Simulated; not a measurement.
Band structure of MgVSnO4 (P1, 7 atoms in the cell).

```xyz
7
Lattice="5.2180 0.0000 0.0000 0.0000 3.1193 0.0000 -0.1120 0.0000 5.2334" Properties=species:S:1:pos:R:3 pbc="T T T"
Mg    -0.0726     1.5777     2.5850
V      0.0073     1.5524    -0.0247
Sn     2.5791     0.0208     2.5769
O      1.6283     1.5570     3.6774
O      3.4790     1.5735     1.5105
O      0.7229     0.0797     1.4044
O      4.3651    -0.1224     3.9707
```
Moments meant for the start (each program seeds them in its own way; μB, in the order of the atoms Mg V Sn O O O O): 0.0 2.0 0.0 0.0 0.0 0.0 0.0.

Method of the run: PBEsol, PAW files made with PBE (plane waves).

Settings: kpoints.mp_grid.grid = 3 4 3; hamiltonian.xc = pbesol; hamiltonian.pseudopotentials = {kind: paw} (the program's default PAW files); magnetization.spin_polarized = true; scf.occupations.method = fermi_dirac; scf.occupations.width = 0.1 eV; kpoints.band_path.npoints = 8.

The starting cell comes from a database of computed structures (which also holds hypothetical and non-ambient phases and stackings), without a prior relaxation at this level. Its atoms were displaced at random from the sites of space group no. 10. With one magnetic atom in the cell only a parallel order is possible.

Levels in eV from the Fermi level, bands 29 to 36 of the first spin channel:
```csv
point,29,30,31,32,33,34,35,36
Γ,-3.55,-1.67,-1.01,-0.33,-0.20,1.17,1.75,3.19
Y,-3.67,-1.27,-0.44,-0.29,0.05,1.02,1.60,2.71
H,-3.91,-1.31,-0.68,-0.31,0.09,1.53,2.43,3.61
C,-3.91,-1.31,-0.68,-0.31,0.09,1.53,2.43,3.61
E,-3.70,-0.93,-0.65,0.15,0.97,1.13,1.41,4.13
M1,-3.70,-0.93,-0.65,0.15,0.97,1.13,1.41,4.13
A,-4.05,-1.06,-0.81,0.17,1.20,1.42,2.62,3.91
X,-3.64,-1.40,-0.39,-0.28,0.77,1.14,1.71,2.60
H1,-3.91,-1.31,-0.68,-0.31,0.09,1.53,2.43,3.61
```

Bands cross the Fermi level along this path, so the cell is metallic at this level.

The net moment of the cell came out as 2.76 μB.

Keys are those of the program.
